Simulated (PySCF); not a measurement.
CH8OSi2.

```xyz
12

O      2.4973     0.5274     0.2015
Si     0.8490     0.6474     0.4452
C     -0.1273    -0.5953    -0.5674
Si    -1.9819    -0.6412    -0.2379
H      2.8299     0.8087    -0.6581
H      0.3563     2.0223     0.1075
H      0.6495     0.3815     1.8955
H      0.0233    -0.3898    -1.6437
H      0.2857    -1.6031    -0.3766
H     -2.2502    -0.9870     1.1911
H     -2.6511    -1.6592    -1.1041
H     -2.5970     0.6919    -0.5208
```

The structure is a stationary point at r2SCAN-D4/def2-SVP. Other conformers were not sampled.

All values below come from PBE/pcSseg-1 (PySCF). Non-relativistic, no solvent.

### Question
Give the absolute GIAO shielding of each atom: isotropic value and principal components (ppm). (The exact figures need the calculation; the answer reports its results.)

### Answer

```tsv
atom	σ(iso)	σ11	σ22	σ33	span
O1	296.0	272.1	300.2	315.8	43.8
Si2	344.9	279.1	345.7	409.9	130.8
C3	183.3	173.8	184.4	191.6	17.8
Si4	415.2	391.4	394.6	459.7	68.3
H5	30.6	23.2	26.5	42.2	19.0
H6	25.9	22.0	25.6	30.2	8.2
H7	26.3	22.4	25.9	30.5	8.1
H8	31.1	26.6	29.4	37.4	10.8
H9	30.9	26.2	29.0	37.4	11.2
H10	27.3	24.1	25.6	32.2	8.1
H11	27.1	23.9	25.1	32.5	8.6
H12	27.4	24.1	25.7	32.2	8.0
```
